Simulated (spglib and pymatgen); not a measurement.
Space group C2/c (No. 15); a = 14.1656 Å, b = 8.2060 Å, c = 20.2536 Å, α = γ = 90.00°, β = 90.82°

```
atom  site  symmetry       x       y       z
----  ----  --------  ------  ------  ------
Cs      8f         1  0.1654  0.4917  0.3323
Cs      4a        -1  0.0000  0.0000  0.0000
Bi      8f         1  0.1685  0.4947  0.0928
Br      8f         1  0.0852  0.2490  0.1642
Br      8f         1  0.4138  0.2370  0.3335
Br      4c        -1  0.2500  0.2500  0.0000
Br      8f         1  0.3305  0.4802  0.1698
Br      4d        -1  0.2500  0.2500  0.5000
Br      4b        -1  0.0000  0.5000  0.0000
```

Primitive lattice vectors (Å):
```
 7.0828  -4.1030   0.0000
 7.0828   4.1030   0.0000
-0.2915   0.0000  20.2515
```

Task: Give the reciprocal lattice vectors (with 2π) and the volume of the Brillouin zone.

Result: rows in 1/Å:
```
 0.4436  -0.7657   0.0064
 0.4436   0.7657   0.0064
 0.0000   0.0000   0.3103
```

Zone volume 0.2107 Å⁻³.

Task: How many irreducible k-points remain of a Γ-centred 6×6×2 mesh, with time reversal?

Result: 26 of 72.

The structure is the DFT-relaxed one (GGA, GGA+U or r2SCAN) of Materials Project entry mp-680674. Analysis: spglib and pymatgen, 0.01 Å.
